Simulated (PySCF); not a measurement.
Gas-phase reaction: 2 BBr3 + BCl3 = 3 Br2 + 3 BCl

Method: PySCF energies (xtb for GFN2) plus ideal-gas RRHO corrections (1 bar). † marks an energy on the PBE0/def2-TZVP geometry and frequencies; other levels use their own. MP2 freezes the core. 6-31G* has spherical d functions here. All species are closed-shell singlets. B3LYP is the form with VWN-RPA correlation. Br: all electrons, no relativistic terms. MP2 isn't extrapolated to the basis-set limit; its ΔH°(298 K) is 1647.0 kJ in def2-SVP and 1604.3 kJ in def2-TZVPP. The harmonic model lacks anharmonicity and excited electronic states, which grow with temperature; levels with a mode under 35 cm⁻¹ are left out.

| level | ΔE electronic, kJ | ΔH°(298 K), kJ | ΔS°(298 K), J/K | ΔG°(800 K), kJ |
|---|---|---|---|---|
| B3LYP/6-31G* | 1485 | 1465 | 439 | 1115 |
| GFN2-xTB | 1255 | 1244 | 424 | 909 |
| M06-2X/def2-TZVP† | 1502 | 1481 | 437 | 1133 |
| MP2/def2-TZVPP† | 1625 | 1604 | 437 | 1257 |
| PBE/def2-SVP | 1586 | 1566 | 437 | 1218 |
| PBE0/def2-QZVP† | 1530 | 1510 | 437 | 1162 |
| PBE0/def2-SVP† | 1632 | 1611 | 437 | 1264 |
| r2SCAN/def2-TZVP† | 1576 | 1556 | 437 | 1208 |
ΔH° is lowest at GFN2-xTB and highest at PBE0/def2-SVP†. No reference value is set beside these.
